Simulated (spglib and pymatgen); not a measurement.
Simulated powder pattern, Fe Kα, λ = 1.93735 Å (kinematic, ideal powder, no thermal factors, no anomalous dispersion; the 14 strongest lines at most, above 1 %, up to 2θ = 90°):

| 2θ (°) | I/Imax (%) |
|---|---|
| 26.41 | 62 |
| 27.41 | 38 |
| 32.10 | 50 |
| 34.72 | 35 |
| 34.74 | 30 |
| 38.43 | 100 |
| 44.79 | 20 |
| 47.25 | 11 |
| 54.55 | 12 |
| 62.45 | 11 |
| 63.48 | 12 |
| 64.71 | 10 |
| 65.69 | 10 |
| 75.92 | 11 |

Q: Which structure gives this pattern?
A) CsMoPO6, Fddd, origin choice 1 (No. 70), a = 11.1982 Å, b = 12.9852 Å, c = 16.3534 Å, α = β = γ = 90.00°
B) KMoPO6, Fddd, origin choice 1 (No. 70), a = 11.3724 Å, b = 12.6252 Å, c = 15.6611 Å, α = β = γ = 90.00°
C) CsMo2P3O13, P2/c (No. 13), a = 7.8403 Å, b = 8.6319 Å, c = 9.1665 Å, α = γ = 90.00°, β = 100.78°
D) LiMo2(PO4)3, C2 (No. 5), a = 15.2173 Å, b = 8.8726 Å, c = 8.8128 Å, α = γ = 90.00°, β = 124.49°

A: A, CsMoPO6, Fddd, origin choice 1 (No. 70), a = 11.1982 Å, b = 12.9852 Å, c = 16.3534 Å, α = β = γ = 90.00°

Other candidates: KMoPO6, DFT-relaxed, Materials Project mp-17138; LiMo2(PO4)3, DFT-relaxed, Materials Project mp-585265; CsMo2P3O13, DFT-relaxed, Materials Project mp-559919.

Coordinates from mp-18527 of the Materials Project (computed, not measured). Analysis: spglib and pymatgen, 0.01 Å.
